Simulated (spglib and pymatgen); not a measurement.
Space group Pnma (No. 62); a = 18.1671 Å, b = 4.0177 Å, c = 4.1120 Å, α = β = γ = 90.00°

```
atom  site  symmetry       x       y       z
----  ----  --------  ------  ------  ------
Pr      4c       .m.  0.3599  0.2500  0.2727
As      4c       .m.  0.0027  0.7500  0.3049
Se      4c       .m.  0.1872  0.2500  0.2704
```

Problem. List the spots of the zero-order Laue zone for the beam along [1 -1 0].

Solution. one of each Friedel pair, out to 0.89 1/Å (kinematic intensities, thin crystal, no double diffraction; above 0.5 % of the strongest):

```
hkl     g (1/Å)  d (Å)  I (%)
------  -------  -----  -----
111       0.352  2.838    1.4
1 1 -1    0.352  2.838    1.4
002       0.486  2.056    100
112       0.549  1.821    4.8
1 1 -2    0.549  1.821    4.8
221       0.565  1.770    5.2
2 2 -1    0.565  1.770    5.2
113       0.773  1.294    2.6
1 1 -3    0.773  1.294    2.6
223       0.890  1.124    1.6
2 2 -3    0.890  1.124    1.6
```

The structure is the DFT-relaxed one (GGA, GGA+U or r2SCAN) of Materials Project entry mp-1209547. By spglib and pymatgen, symprec 0.01 Å.
